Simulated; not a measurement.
Level of theory: frozen-core CCSD(T)/cc-pVTZ // PBE0-D4/def2-TZVP run with an electronic-structure code.

Input for the program:
```yaml
crystal:
  periodic: [false, false, false]
  atoms:
    - { symbol: N, position_ang: [1.092706, -0.277186, -0.270756] }
    - { symbol: C, position_ang: [-0.240262, -0.108847, 0.115603] }
    - { symbol: O, position_ang: [-1.068191, -1.202672, 0.242434] }
    - { symbol: C, position_ang: [-0.708944, 1.081692, 0.434078] }
    - { symbol: O, position_ang: [-1.074293, 2.151306, 0.710778] }
    - { symbol: H, position_ang: [1.781379, -0.301373, 0.466853] }
    - { symbol: H, position_ang: [1.401672, 0.252854, -1.068951] }
    - { symbol: H, position_ang: [-1.184065, -1.595776, -0.630038] }
basis:
  gaussian: { orbitals: cc-pVTZ }
correlation:
  method: ccsd_t
```

Output:

```
WARN dft: RAYON_NUM_THREADS=2 ignored (pool sized by the plan → 2); use --threads N
Functional definition: HF
1148 factors; integrals over basis functions are off by at most 9.3e-4 eV
mean field evaluation 1: about -7661.4677 eV, gradient 4.2e1 eV
mean field evaluation 2: about -7661.7941 eV, gradient 4.3e1 eV
mean field evaluation 4: about -7665.2730 eV, gradient 5.1e0 eV
mean field evaluation 8: about -7665.3482 eV, gradient 5.1e-1 eV
mean field evaluation 16: about -7665.3499 eV, gradient 1.5e-6 eV
mean field -7665.34994395 eV, -281.6964146794 hartree, gradient 1.5e-6 eV, S^2 0.000000; 0 other end points of the search recorded, 0 dependent functions left out
5 core orbitals not correlated
reference -7665.34994395 eV, -281.6964146794 hartree; 14, 14 occupied and 173, 173 virtual orbitals, 1148 factors
second order -26.73124296 eV of doubles, -0.00000000 eV of singles
cycle   1  -26.14596577 eV  change    5.9e-1 eV  update   1.3e-1
cycle   2  -26.81252793 eV  change   -6.7e-1 eV  update   4.4e-2
cycle   3  -27.00241651 eV  change   -1.9e-1 eV  update   2.2e-2
cycle   4  -26.98308864 eV  change    1.9e-2 eV  update   6.1e-3
cycle   5  -26.97968828 eV  change    3.4e-3 eV  update   3.1e-3
cycle   6  -26.98172923 eV  change   -2.0e-3 eV  update   1.4e-3
cycle   7  -26.98111331 eV  change    6.2e-4 eV  update   9.0e-4
cycle   8  -26.98067457 eV  change    4.4e-4 eV  update   4.4e-4
cycle   9  -26.98103060 eV  change   -3.6e-4 eV  update   2.7e-4
cycle  10  -26.98101335 eV  change    1.7e-5 eV  update   1.4e-4
cycle  11  -26.98097612 eV  change    3.7e-5 eV  update   6.1e-5
cycle  12  -26.98104660 eV  change   -7.0e-5 eV  update   2.9e-5
cycle  13  -26.98103476 eV  change    1.2e-5 eV  update   9.4e-6
perturbative correction -1.21942193 eV, -0.0448129295 hartree
Total energy: -7693.55040064 eV, -282.7327623478 hartree
```

Cost: about 5 core-minutes (a rough figure).
